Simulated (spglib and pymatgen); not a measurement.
Zr4In5Co2: monoclinic, a = 7.5169 Å, b = 3.2903 Å, c = 9.0375 Å, α = 90.00°, β = 94.78°, γ = 90.00°.

Task: Compute d for (1 -1 0) and (2 3 -1) and their interplanar angle.

Result: d(1 -1 0) = 3.013 Å, d(2 3 -1) = 1.048 Å, angle between normals 140.0°; both lie in the zone [115].

Task: Compute d for (-2 3 0) and (-1 1 0) and their interplanar angle.

Result: d(-2 3 0) = 1.053 Å, d(-1 1 0) = 3.013 Å, angle between normals 7.4°; both lie in the zone [001].

Task: Give the spacings of the planes (313) and (1 1 -1) and the angle between them.

Result: d(313) = 1.610 Å, d(1 1 -1) = 2.886 Å, angle between normals 59.6°; both lie in the zone [-2 3 1].

Structure: Materials Project mp-607475, relaxed with DFT. Worked out with spglib and pymatgen to 0.01 Å.
